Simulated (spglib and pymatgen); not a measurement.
**Ce₃AlCrS₇: one structure**

The cell below is in an arbitrary setting: basis, origin, orientation and order of atoms are not standard.

```
CELL_PARAMETERS angstrom
     -7.75702     0.64452     6.35867
     -0.80250     6.67662    -9.59917
      3.97420    -2.08084   -10.82780
ATOMIC_POSITIONS crystal
  Al 0.48796 0.38941 0.86288
  Al 0.65463 0.05607 0.69621
  Ce 0.77106 0.58180 0.24904
  Ce 0.16958 0.09395 0.73689
  Ce 0.04079 0.95301 0.37783
  Ce 0.25891 0.49247 0.33838
  Ce 0.52864 0.86368 0.46716
  Ce 0.13012 0.35153 0.97932
  Cr 0.18336 0.72274 0.89161
  Cr 0.68336 0.72274 0.39161
  S  0.18903 0.30196 0.80170
  S  0.26825 0.20638 0.39729
  S  0.58222 0.49089 0.37986
  S  0.79728 0.95459 0.41615
  S  0.65631 0.14352 0.46014
  S  0.57709 0.23910 0.86456
  S  0.02500 0.05607 0.06658
  S  0.20790 0.81212 0.05862
  S  0.85833 0.38941 0.23325
  S  0.85037 0.58027 0.79048
  S  0.52913 0.86521 0.00553
  S  0.17160 0.63336 0.73738
  S  0.59345 0.81832 0.78534
  S  0.25189 0.62716 0.47651
```

Task: Determine the space group and list the independent atoms.

Result: Hexagonal, point group 6, Pearson symbol hP24; the primitive cell holds 24 atoms. Sites, in one of the equivalent choices of origin:

Space group P6₃ (No. 173); a = 10.051 Å, b = 10.051 Å, c = 6.029 Å, α = 90.00°, β = 90.00°, γ = 120.00°

```csv
atom,site,symmetry,x,y,z
Ce,6c,1,0.1409,0.3712,0.2438
Al,2b,3..,0.6667,0.3333,0.1653
Cr,2a,3..,0.0000,0.0000,0.0273
S,2b,3..,0.3333,0.6667,0.0356
S,6c,1,0.5164,0.0956,0.0166
S,6c,1,0.2319,0.1425,0.2837
```

The structure is the DFT-relaxed one (GGA, GGA+U or r2SCAN) of Materials Project entry mp-866516. (spglib and pymatgen; tolerance 0.01 Å.)
